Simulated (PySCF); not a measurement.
Gas-phase reaction: 3 GeH₄ + 2 GeCl₂ ⇌ GeCl₄ + 4 GeH₃

Computed with PySCF and rigid-rotor harmonic-oscillator thermochemistry at 1 bar. † marks an energy on the PBE0/def2-TZVP geometry and frequencies; other levels use their own. CCSD(T) freezes the core. 6-31G* has spherical d functions here. Open shells (unrestricted): GeH₃ (multiplicity 2); the rest are closed-shell singlets. B3LYP is the form with VWN-RPA correlation. Ge: all electrons, no relativistic terms. GeH₃: computed as isolated molecules; such fragments, hydroxides, amides, oligomers or adducts are transient or little studied in the gas. CCSD(T) isn't extrapolated to the basis-set limit; its ΔH°(298 K) is 410.1 kJ in def2-SVP and 432.3 kJ in def2-TZVPP. The harmonic model lacks anharmonicity and excited electronic states, which grow with temperature; levels with a mode under 35 cm⁻¹ are left out.

```csv
level,"ΔE electronic, kJ","ΔH°(298 K), kJ","ΔS°(298 K), J/K","ΔG°(1800 K), kJ"
B3LYP/def2-TZVP†,506,493,25,427
BLYP/def2-TZVP†,535,521,25,456
CCSD(T)/def2-TZVPP†,446,432,25,367
HF/6-31G*,334,320,22,260
PBE/def2-SVP,489,474,26,407
PBE0/def2-QZVP†,454,440,25,375
PBE0/def2-TZVP,454,441,25,375
r2SCAN/def2-TZVP†,434,420,25,355
LDA/def2-TZVP†,512,498,25,433
ωB97M-V/def2-TZVP†,478,464,25,399
```
ΔH° is lowest at HF/6-31G* and highest at BLYP/def2-TZVP†. No reference value is set beside these.
